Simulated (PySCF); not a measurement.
Precursor series Mo Cl-CH3. All species are isolated molecules in the gas phase. One relaxed conformer stands for each flexible species; it need not be the lowest.

The HOMO–LUMO gap from two functionals at the same geometries (PBE-D3(BJ)/def2-SVP), both in PySCF: PBE-D3(BJ)/def2-TZVP and TPSSh-D3(BJ)/def2-TZVP. 

```csv
species,TPSSh-D3(BJ)/def2-TZVP (eV)
0 of 6 Cl replaced by CH3 ([Mo(Cl)6]),2.27
3 of 6 Cl replaced by CH3 ([Mo(Cl)3(CH3)3]),2.51
5 of 6 Cl replaced by CH3 ([Mo(Cl)(CH3)5]),3.44
6 of 6 Cl replaced by CH3 ([Mo(CH3)6]),3.78
```

### Question
What does PBE-D3(BJ)/def2-TZVP give for each?

### Answer

- 0 of 6 Cl replaced by CH3 ([Mo(Cl)6]): 1.55
- 3 of 6 Cl replaced by CH3 ([Mo(Cl)3(CH3)3]): 1.60
- 5 of 6 Cl replaced by CH3 ([Mo(Cl)(CH3)5]): 2.47
- 6 of 6 Cl replaced by CH3 ([Mo(CH3)6]): 2.83
Over these rows, drawn at random from the members with no instability flagged (it was tested for open shells, ions and some series alone), PBE minus TPSSh-D3(BJ): mean -0.89 eV, from -0.98 eV to -0.73 eV.
